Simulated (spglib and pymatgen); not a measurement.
Simulated powder pattern, Cu Kα, λ = 1.54184 Å (kinematic, ideal powder, no thermal factors, no anomalous dispersion; the 14 strongest lines at most, above 1 %, up to 2θ = 90°):

```json
[
 {"2θ (°)": "21.26", "I/Imax (%)": "29"},
 {"2θ (°)": "25.37", "I/Imax (%)": "96"},
 {"2θ (°)": "27.37", "I/Imax (%)": "45"},
 {"2θ (°)": "30.73", "I/Imax (%)": "42"},
 {"2θ (°)": "30.75", "I/Imax (%)": "81"},
 {"2θ (°)": "33.34", "I/Imax (%)": "28"},
 {"2θ (°)": "34.24", "I/Imax (%)": "26"},
 {"2θ (°)": "37.67", "I/Imax (%)": "51"},
 {"2θ (°)": "40.26", "I/Imax (%)": "50"},
 {"2θ (°)": "40.28", "I/Imax (%)": "100"},
 {"2θ (°)": "43.10", "I/Imax (%)": "36"},
 {"2θ (°)": "46.15", "I/Imax (%)": "33"},
 {"2θ (°)": "52.11", "I/Imax (%)": "26"},
 {"2θ (°)": "61.74", "I/Imax (%)": "22"}
]
```

Q: To which candidate does the pattern belong?
A) Ce3MnBi5, P6₃/mcm (No. 193), a = b = 9.4088 Å, c = 6.4337 Å, α = β = 90.00°, γ = 120.00°
B) TbMnB4, Pbam (No. 55), a = 5.9556 Å, b = 11.5311 Å, c = 3.4056 Å, α = β = γ = 90.00°
C) CeMnB4, Pbam (No. 55), a = 6.0056 Å, b = 11.6387 Å, c = 3.5101 Å, α = β = γ = 90.00°
D) Ce2Mn17C2, C2/m (No. 12), a = 9.5083 Å, b = 8.6312 Å, c = 6.4258 Å, α = γ = 90.00°, β = 98.60°

A: C, CeMnB4, Pbam (No. 55), a = 6.0056 Å, b = 11.6387 Å, c = 3.5101 Å, α = β = γ = 90.00°

Other candidates: Ce3MnBi5, DFT-relaxed, Materials Project mp-639263; TbMnB4, DFT-relaxed, Materials Project mp-1191670; Ce2Mn17C2, DFT-relaxed, Materials Project mp-1227057.

Coordinates from mp-1213778 of the Materials Project (computed, not measured). (spglib and pymatgen; tolerance 0.01 Å.)
